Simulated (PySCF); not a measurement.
C₄H₆N₂, SMILES C(/C(C)=N/C)#N.

The structure is a stationary point at PBE0-D3(BJ)/def2-SVP. The geometry has at least one imaginary mode, so it is a saddle point at that level. The structure was generated by enumeration; whether it is a known compound was not checked.

All values below come from PBE/def2-TZVP in PySCF.

Isolated molecule, no solvent.

The total energy is -265.26240 hartree. The highest occupied level is -6.46 eV and the lowest empty level is -2.81 eV. The orbital gap is 3.65 eV. The dipole moment is 4.98 D, the quadrupole, principal values (traceless, Buckingham form, about the centre of nuclear charge) comes out as -7.71, 3.64, 4.06 D·Å and the mean static polarisability is 62.3 bohr³ (9.24 Å³). The polarisability, principal values is 42.3, 56.8, 88.0 bohr³.
